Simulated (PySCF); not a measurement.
Gas-phase reaction: Ga₂H₆ + 2 NH₂ → 2 GaNH₂ + 3 H₂

Computed with PySCF and rigid-rotor harmonic-oscillator thermochemistry at 1 bar. † marks an energy on the PBE0/def2-TZVP geometry and frequencies; other levels use their own. MP2 and CCSD(T) freeze the core. 6-31G* has spherical d functions here. Open shells (unrestricted): NH₂ (multiplicity 2); the rest are closed-shell singlets. B3LYP is the form with VWN-RPA correlation. Ga: all electrons, no relativistic terms. Ga₂H₆, GaNH₂: computed as isolated molecules; such fragments, hydroxides, amides, oligomers or adducts are transient or little studied in the gas. MP2 isn't extrapolated to the basis-set limit; its ΔH°(298 K) is -326.6 kJ in def2-SVP and -350.6 kJ in def2-TZVPP. CCSD(T) isn't extrapolated to the basis-set limit; its ΔH°(298 K) is -302.5 kJ in def2-SVP and -310.3 kJ in def2-TZVPP. The harmonic model lacks anharmonicity and excited electronic states, which grow with temperature; levels with a mode under 35 cm⁻¹ are left out.

ΔH° and ΔS° at 298 K: B3LYP/6-31G* -375 kJ, 207 J/K; B3LYP/def2-TZVP† -368 kJ, 208 J/K; CCSD(T)/def2-SVP† -303 kJ, 208 J/K; CCSD(T)/def2-TZVPP† -310 kJ, 208 J/K; M06-2X/def2-TZVP† -381 kJ, 208 J/K; MP2/def2-TZVPP† -351 kJ, 208 J/K.

With the heat capacities included, give log10 K (1 bar) at 500, 800, 1000, 2000, 2500 K from B3LYP/6-31G*, B3LYP/def2-TZVP†, CCSD(T)/def2-SVP†, CCSD(T)/def2-TZVPP†, M06-2X/def2-TZVP†, MP2/def2-TZVPP†.


```
T (K)  B3LYP/6-31G*  B3LYP/def2-TZVP†  CCSD(T)/def2-SVP†  CCSD(T)/def2-TZVPP†  M06-2X/def2-TZVP†  MP2/def2-TZVPP†
-----  ------------  ----------------  -----------------  -------------------  -----------------  ---------------
500            50.2              49.5               42.6                 43.4               50.8             47.6
800            35.7              35.3               31.0                 31.5               36.1             34.2
1000           30.8              30.6               27.1                 27.5               31.2             29.6
2000           20.9              20.8               19.1                 19.3               21.1             20.3
2500           18.7              18.7               17.4                 17.5               19.0             18.4
```
